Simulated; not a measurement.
Time series of an NVE run of NaCl (rock salt), cell Na32Cl32, started from the crystal [in the run: it stayed crystalline; density 2.07 g/cm³, volume +5 % from the start crystal's]. The numbers are results of r2SCAN (plane waves, PAW), not measurements. Free energies are counted from the first row's. On the run's last frame a denser k-mesh moved the forces by 0.001 eV/Å rms, the static pressure by -0.02 GPa and the free energy by -1 meV/atom, which is about how far such values are converged.

| t (fs) | F − F0 (eV) | E_kin (eV) | P (GPa) | gap at the supercell's Γ (eV) |
|---|---|---|---|---|
| 0.0 | 0.000 | 4.240 | 0.02 | 5.16 |
| 112.0 | -0.577 | 4.817 | 0.03 | 5.41 |
| 224.0 | -0.087 | 4.327 | -0.07 | 5.15 |
| 336.0 | -0.278 | 4.518 | 0.01 | 5.24 |
| 448.0 | 0.213 | 4.028 | -0.01 | 5.15 |
| 560.0 | 0.127 | 4.114 | -0.02 | 5.16 |
| 672.0 | -0.280 | 4.521 | -0.04 | 5.12 |
| 784.0 | -0.186 | 4.427 | -0.09 | 5.18 |
| 896.0 | -0.214 | 4.455 | -0.14 | 5.27 |
| 1008.0 | 0.282 | 3.960 | 0.11 | 4.99 |
| 1120.0 | 0.127 | 4.114 | 0.03 | 5.12 |
| 1232.0 | -0.564 | 4.806 | -0.11 | 5.33 |
| 1344.0 | -0.065 | 4.307 | -0.10 | 5.27 |
| 1456.0 | 0.026 | 4.216 | -0.08 | 5.12 |
| 1568.0 | 0.059 | 4.183 | -0.03 | 5.24 |
| 1680.0 | -0.474 | 4.716 | -0.05 | 5.36 |
| 1792.0 | 0.632 | 3.612 | 0.15 | 5.00 |
| 1904.0 | -0.212 | 4.455 | -0.02 | 5.24 |
| 2016.0 | 0.118 | 4.126 | -0.08 | 5.13 |
| 2128.0 | 0.072 | 4.172 | -0.10 | 5.18 |
| 2240.0 | -0.642 | 4.886 | -0.12 | 5.27 |
| 2352.0 | -0.008 | 4.252 | -0.16 | 5.15 |
| 2464.0 | -0.187 | 4.431 | -0.06 | 5.24 |
| 2576.0 | -0.001 | 4.245 | -0.12 | 5.02 |
| 2688.0 | 0.386 | 3.859 | -0.06 | 5.17 |
| 2800.0 | 0.218 | 4.027 | 0.10 | 5.18 |
| 2912.0 | 0.042 | 4.203 | 0.07 | 5.12 |
| 3024.0 | -0.045 | 4.289 | -0.08 | 5.16 |
| 3136.0 | 0.031 | 4.215 | 0.07 | 5.24 |
| 3248.0 | -0.026 | 4.271 | 0.03 | 5.10 |
| 3360.0 | -0.413 | 4.659 | -0.05 | 5.38 |
| 3472.0 | -0.564 | 4.809 | -0.23 | 5.34 |

**Question.** Estimate the mean temperature and pressure of the run and judge its energy conservation.

**Answer.** With 3N − 3 = 189 degrees of freedom, T = 2⟨E_kin⟩/((3N − 3)k_B) = 523 ± 1 K over all steps; mean pressure -0.03 ± 0.01 GPa; F + E_kin drifts by 0.03 meV/atom per ps, negligible against the kinetic energy of 67 meV/atom. The gap at the supercell's Γ point averages 5.18 eV.
